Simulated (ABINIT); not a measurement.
Input and output of a self-consistent single point for Nb (Im-3m, 1 atom in the cell) (ABINIT)

Level of theory: PBE, norm-conserving pseudopotentials (PseudoDojo nc-sr-05 PBE standard) (plane waves; ABINIT).

The input file:

```
# Nb, PseudoDojo nc-sr-05 PBE standard
pp_dirpath "./"
pseudos "Nb.upf"
acell 3*1.0 Angstrom
rprim
        -1.6582500000    1.6582500000    1.6582500000
         1.6582500000   -1.6582500000    1.6582500000
         1.6582500000    1.6582500000   -1.6582500000
natom 1
ntypat 1
znucl 41
typat 1
xcart
         0.0000000000    0.0000000000    0.0000000000
      Angstrom
ecut 1116 eV
occopt 3
tsmear 0.1 eV
nband 12
kptopt 1
ngkpt 8 8 8
nshiftk 1
shiftk 0 0 0
nstep 100
tolvrs 1.0e-11
prtwf 0
prtden 0
```

Log, with long lists cut:

```
 Symmetries : space group Im -3 m (#229); Bravais cI (body-center cubic)

 -outvars: echo values of preprocessed input variables --------
            acell      1.8897261329E+00  1.8897261329E+00  1.8897261329E+00 Bohr
             ecut      4.10122471E+01 Hartree
              ixc     -101130
         kptrlatt        8    0    0      0    8    0      0    0    8
          kptrlen      4.34209668E+01
            natom           1
            nband          12
            ngfft          32      32      32
             nkpt          29
            nstep         100
             nsym          48
           ntypat           1
           occopt           3
            rprim     -1.6582500000E+00  1.6582500000E+00  1.6582500000E+00
                       1.6582500000E+00 -1.6582500000E+00  1.6582500000E+00
                       1.6582500000E+00  1.6582500000E+00 -1.6582500000E+00
          spgroup         229
           tolvrs      1.00000000E-11
           tsmear      3.67493254E-03 Hartree
            typat      1
            znucl       41.00000

== DATASET  1 ==================================================================

 Real(R)+Recip(G) space primitive vectors, cartesian coordinates (Bohr,Bohr^-1):
 R(1)= -3.1336384  3.1336384  3.1336384  G(1)=  0.0000000  0.1595589  0.1595589
 R(2)=  3.1336384 -3.1336384  3.1336384  G(2)=  0.1595589  0.0000000  0.1595589
 R(3)=  3.1336384  3.1336384 -3.1336384  G(3)=  0.1595589  0.1595589  0.0000000
 Unit cell volume ucvol=  1.2308542E+02 bohr^3
 Angles (23,13,12)=  1.09471221E+02  1.09471221E+02  1.09471221E+02 degrees

 getcut: wavevector=  0.0000  0.0000  0.0000  ngfft=  32  32  32
         ecut(hartree)=     41.012   => boxcut(ratio)=   2.04712

12 -101130 2 -1 1680                          pspcod,pspxc,lmax,lloc,mmax
     nproj     2     2     2

   2.04165806E+02                                ecore*ucvol(ha*bohr**3)

_setup2: Arith. and geom. avg. npw (full set) are    1544.775    1544.756

--- !BeginCycle
solver: {iscf: 7, nstep: 100, nline: 4, wfoptalg: 0, }
tolerances: {tolvrs: 1.00E-11, }
...

     iter   Etot(hartree)      deltaE(h)  residm     vres2
 ETOT  1  -62.252244473550    -6.225E+01 1.368E-01 8.330E+01
 ETOT  2  -62.285662446465    -3.342E-02 1.194E-02 1.132E+01
 ETOT  3  -62.287800917200    -2.138E-03 3.606E-03 2.433E-03
 ETOT  4  -62.287801955756    -1.039E-06 4.254E-04 4.521E-05
 ETOT  5  -62.287801962782    -7.027E-09 2.294E-04 4.643E-07
 ETOT  6  -62.287801962852    -6.940E-11 7.697E-05 1.997E-10
 ETOT  7  -62.287801962851     1.002E-12 1.147E-04 2.928E-12

 At SCF step    7       vres2   =  2.93E-12 < tolvrs=  1.00E-11 =>converged.

 Cartesian components of stress tensor (hartree/bohr^3)
  sigma(1 1)=  1.60039854E-05  sigma(3 2)=  0.00000000E+00
  sigma(2 2)=  1.60039854E-05  sigma(3 1)=  0.00000000E+00
  sigma(3 3)=  1.60039854E-05  sigma(2 1)=  0.00000000E+00

 ----iterations are completed or convergence reached----

 reduced coordinates (array xred) for    1 atoms
       0.000000000000      0.000000000000      0.000000000000
 cartesian forces (eV/Angstrom) at end:
    1     -0.00000000000000    -0.00000000000000    -0.00000000000000
 frms,max,avg= 0.0000000E+00 0.0000000E+00   0.000E+00  0.000E+00  0.000E+00 e/A
 length scales=  1.889726132886  1.889726132886  1.889726132886 bohr
              =  1.000000000000  1.000000000000  1.000000000000 angstroms
 Fermi (or HOMO) energy (hartree) =   0.52146   Average Vxc (hartree)=  -0.47027
 Eigenvalues (hartree) for nkpt=  29  k points:
 kpt#   1, nband= 12, wtk=  0.00195, kpt=  0.0000  0.0000  0.0000 (reduced coord)
  -1.47460   -0.56841   -0.56841   -0.56841    0.30740    0.53705    0.53705    0.53705
   0.64232    0.64232    1.04793    1.04793
      occupation numbers for kpt#   1
   2.00000    2.00000    2.00000    2.00000    2.00000    0.02830    0.02830    0.02830
   0.00000    0.00000    0.00000    0.00000
 prteigrs : prtvol=0 or 1, do not print more k-points.

--- !EnergyTerms
comment             : Components of total free energy in Hartree
kinetic             :  1.81560365177387E+01
hartree             :  7.52218545591924E+00
xc                  : -1.30610988853209E+01
Ewald energy        : -4.90668020954263E+01
psp_core            :  1.65873264298831E+00
local_psp           : -3.52543871563360E+01
non_local_psp       :  7.75913504801521E+00
internal            : -6.22861984724218E+01
'-kT*entropy'       : -1.60349042877574E-03
total_energy        : -6.22878019628506E+01
total_energy_eV     : -1.69493728900679E+03
band_energy         : -4.17006201725677E+00
...

-Cartesian components of stress tensor (GPa)         [Pressure= -4.7085E-01 GPa]
- sigma(1 1)=  4.70853426E-01  sigma(3 2)=  0.00000000E+00
- sigma(2 2)=  4.70853426E-01  sigma(3 1)=  0.00000000E+00
- sigma(3 3)=  4.70853426E-01  sigma(2 1)=  0.00000000E+00

 Calculation completed.
```

The run converged in 7 iterations.

The starting cell has typed, rounded lattice constants, without a prior relaxation at this level. Its lattice was rescaled by up to half a per cent. Spin polarisation is off.
